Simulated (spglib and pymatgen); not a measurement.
# Tb$_{2}$MgCu$_{2}$ in P4/mbm

Space group P4/mbm (No. 127); a = b = 7.615 Å, c = 3.695 Å, α = β = γ = 90.00°

```
atom  site  symmetry       x       y       z
----  ----  --------  ------  ------  ------
Tb      4h      m.2m  0.1698  0.3302  0.5000
Mg      2a     4/m..  0.0000  0.0000  0.0000
Cu      4g      m.2m  0.3774  0.1226  0.0000
```

Problem. Do the factor-group analysis of the Γ-point phonons.

Solution. Point group 4/mmm, 10 atoms in the primitive cell, 30 modes. Γ = 2A1g + 2A2g + 2B1g + 2B2g + 2Eg + A1u + 3A2u + 2B1u + 6Eu. Acoustic: A2u + Eu. IR active: 2A2u + 5Eu. Raman active: 2A1g + 2B1g + 2B2g + 2Eg. Silent: 2A2g + A1u + 2B1u. (Labels as in phonopy's character tables, standard setting.)

Structure: Materials Project mp-1205707, relaxed with DFT. By spglib and pymatgen, symprec 0.01 Å.
